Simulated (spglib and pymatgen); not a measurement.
Space group Pmmm (No. 47); a = 3.9548 Å, b = 5.6162 Å, c = 7.9539 Å, α = β = γ = 90.00°

| atom | site | symmetry | x | y | z |
|---|---|---|---|---|---|
| Sm | 2t | mm2 | 0.5000 | 0.5000 | 0.2545 |
| Sm | 1c | mmm | 0.0000 | 0.0000 | 0.5000 |
| Er | 1a | mmm | 0.0000 | 0.0000 | 0.0000 |
| S | 1g | mmm | 0.0000 | 0.5000 | 0.5000 |
| S | 2s | mm2 | 0.5000 | 0.0000 | 0.2379 |
| S | 1e | mmm | 0.0000 | 0.5000 | 0.0000 |

All Sm atoms are moved by 0.15 Å along [100], the rest is kept.

### Question
Which space group has the crystal after this change?

### Answer
Orthorhombic, point group mm2 (order 4, from 8), Pearson symbol oP8. Sites in one of the equivalent settings:

Space group Pmm2 (No. 25); a = 5.6162 Å, b = 7.9539 Å, c = 3.9548 Å, α = 90.00°, β = 90.00°, γ = 90.00°

```tsv
atom	site	symmetry	x	y	z
Sm	2h	m..	0.5000	0.2545	0.5379
Sm	1b	mm2	0.0000	0.5000	0.0379
Er	1a	mm2	0.0000	0.0000	0.0000
S	1d	mm2	0.5000	0.5000	0.0000
S	2g	m..	0.0000	0.2379	0.5000
S	1c	mm2	0.5000	0.0000	0.0000
```

Structure: Materials Project mp-1219178, relaxed with DFT. Worked out with spglib and pymatgen to 0.01 Å.
